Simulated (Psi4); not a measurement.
Cl3Si, doublet, geometry from GFN2-xTB. Base run: R2SCAN/6-31G** (Psi4).

Psi4 was given this input:
```
memory 2 GB

molecule {
0 2
  Si    0.30534902    0.30108305    0.30322167
  Cl   -0.85134863   -0.87589088    1.47732074
  Cl    1.47133362   -0.85554212   -0.88186222
  Cl   -0.87144888    1.48348225   -0.84517049
}

set basis 6-31g**
set reference uks

energy('r2scan')
print_variables()
```

Each row names what was changed in the base input (with any setting that the change needs).

| change | ΔE vs base (kcal/mol) | <S^2> | SCF cycles | dipole (D) |
|---|---|---|---|---|
| base | 0.000 | 0.752 | 8 | 0.72 |
| charge = 1; multiplicity = 1 | 214.0 | 0.000 | 8 | - |
| charge = 0; multiplicity = 4 | ___ | ___ | 21 | ___ |
| charge = 2; multiplicity = 2 | 611.6 | 0.755 | 10 | - |
| charge = 0; multiplicity = 6 | ___ | ___ | 20 | ___ |
| charge = -1; multiplicity = 1 | -32.90 | 0.000 | 7 | - |
| charge = 1; multiplicity = 3 | 262.8 | 2.004 | 10 | - |

Fill in the missing entries.


- charge = 0; multiplicity = 4, ΔE vs base (kcal/mol): 175.3
- charge = 0; multiplicity = 4, <S^2>: 3.756
- charge = 0; multiplicity = 4, dipole (D): 0.75
- charge = 0; multiplicity = 6, ΔE vs base (kcal/mol): 358.4
- charge = 0; multiplicity = 6, <S^2>: 8.758
- charge = 0; multiplicity = 6, dipole (D): 1.36

Open shells are given as the SCF converged; they aren't shown to be the lowest states, and a large step between rows can be another state.

All states are at the same geometry, so the differences are vertical. Another spin state of an ion may lie lower. Anions depend strongly on diffuse functions, and one that lies above the neutral species isn't bound at this level. A row whose <S^2> is well above S(S+1) is a mixture of spin states.
